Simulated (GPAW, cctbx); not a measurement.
## What do these deviations say about the bonding?

Cu4Br3Cl, P-43m (no. 215), a = 5.6627 Å, b = 5.6627 Å, c = 5.6627 Å, α = 90.00°, β = 90.00°, γ = 90.00°.

| atom | mult. | x | y | z |
| --- | --- | --- | --- | --- |
| Br1 | 3 | 0 | 0 | 1/2 |
| Cu1 | 4 | 0.2597 | 0.2597 | 0.7403 |
| Cl1 | 1 | 1/2 | 1/2 | 1/2 |

The cell is our own: ordered zincblende alloy in the eight-atom cube, 3 of 4 Cl sites given to Br.

Absolute values of the static structure factors of the conventional cell from DFT (PBE, GPAW) against free spherical atoms, in electrons:

| hkl | d (Å) | free atoms | crystal |
| --- | --- | --- | --- |
| 010 | 5.663 | 10.68 | 10.70 |
| 011 | 4.004 | 16.48 | 16.46 |
| 111 | 3.269 | 143.91 | 144.04 |
| 020 | 2.831 | 2.87 | 3.27 |
| 021 | 2.532 | 21.48 | 21.42 |
| 121 | 2.312 | 19.32 | 19.26 |
| 022 | 2.002 | 172.57 | 172.26 |
| 122 | 1.888 | 9.82 | 9.81 |
| 030 | 1.888 | 30.07 | 30.02 |
| 031 | 1.791 | 15.48 | 15.46 |

**Question.** Which way does charge move, and which reflections show it best?

Project each element's phase sum on the total phase. |F| rises if density moves to atoms that scatter in phase and falls if it moves to atoms that scatter against it; the rule is for low angles, since changes of shape take over beyond. Where all elements are in phase the terms compete, and the compactness of the donor's and the acceptor's density matters too.

| hkl | Br in phase | Cu in phase | Cl in phase | change (e) | (%) |
| --- | --- | --- | --- | --- | --- |
| 010 | +1.0 | -0.2 | -1.0 | +0.01 | +0.1 |
| 011 | +1.0 | 0.0 | -1.0 | -0.02 | -0.1 |
| 111 | +2.2 | +2.8 | +0.7 | +0.13 | +0.1 |
| 020 | +3.0 | -4.0 | +1.0 | +0.40 | +13.8 |
| 021 | +1.0 | +0.2 | -1.0 | -0.06 | -0.3 |
| 121 | +0.8 | +0.3 | -0.8 | -0.06 | -0.3 |
| 022 | +3.0 | +3.9 | +1.0 | -0.32 | -0.2 |
| 122 | +1.0 | -0.2 | -1.0 | -0.01 | -0.1 |

Low-angle reflections that set elements apart and change by more than 0.05 e: 020, 021 and 121 (010, 011 and 122 hardly move and tell little). The signs fit a gain of density on Br and Cl and a loss on Cu. The best witness is 020, +13.8 %, where Cl enters with +1.0. The real-space density agrees: Voronoi charges Br -0.10, Cu +0.11, Cl -0.14 e. The shortest bond, Cu–Cl, has Δρ = +0.05 e/Å³ at its midpoint, low for a shared bond; with the charge transfer this is a polar contact. Limits: no Hubbard U on Cu.

Run times and hardware (Cu4Br3Cl), on shared hosts:

| program | run | level | atoms | k-mesh | cutoff | hardware | wall time |
| --- | --- | --- | --- | --- | --- | --- | --- |
| GPAW | relaxation | PBE | 8 | 4×4×4 | 650 eV | 4 MPI ranks of Arm Neoverse N1 | 5 min |
| GPAW | SCF and density | PBE | 8 | 4×4×4 | 600 eV | 4 MPI ranks of Arm Neoverse N1 | 30 s |
| cctbx | structure factors | – | – | – | – | 1 thread of Arm Neoverse N1 | 0.43 s |

Each time is that of one step. Some steps read the files of earlier runs, which need not all be listed here.
